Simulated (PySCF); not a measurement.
Gas-phase reaction: MoOF4 + 2 O3 → MoO3 + 4 FO

Method: PySCF energies plus ideal-gas RRHO corrections (1 bar). † marks an energy on the PBE0/def2-TZVP geometry and frequencies. CCSD(T) freezes the core. Open shells (unrestricted): FO (multiplicity 2); the rest are closed-shell singlets. Spin-orbit splitting is ignored; it lowers the true energy and changes the entropy of FO. Mo: scalar-relativistic def2 core potential, no spin-orbit coupling. CCSD(T) isn't extrapolated to the basis-set limit. Strong static correlation: O3, MoO3. Warning, large T1 diagnostic: MoO3, MoOF4, O3 (CCSD(T)/def2-SVP†, CCSD(T)/def2-TZVPP†).

PBE0/def2-SVP† gives ΔH°(298 K) = 1073 kJ.

**Question.** What do CCSD(T)/def2-TZVPP†, CCSD(T)/def2-SVP†, ωB97M-V/def2-TZVP† give?

**Answer.** CCSD(T)/def2-TZVPP†: 1077 kJ; CCSD(T)/def2-SVP†: 1051 kJ; ωB97M-V/def2-TZVP†: 1053 kJ. For scale, ΔH°(298 K) is 1073 kJ at this level, 1053 kJ at ωB97M-V/def2-TZVP†, and runs from 548 to 1697 kJ over the 18 levels computed.
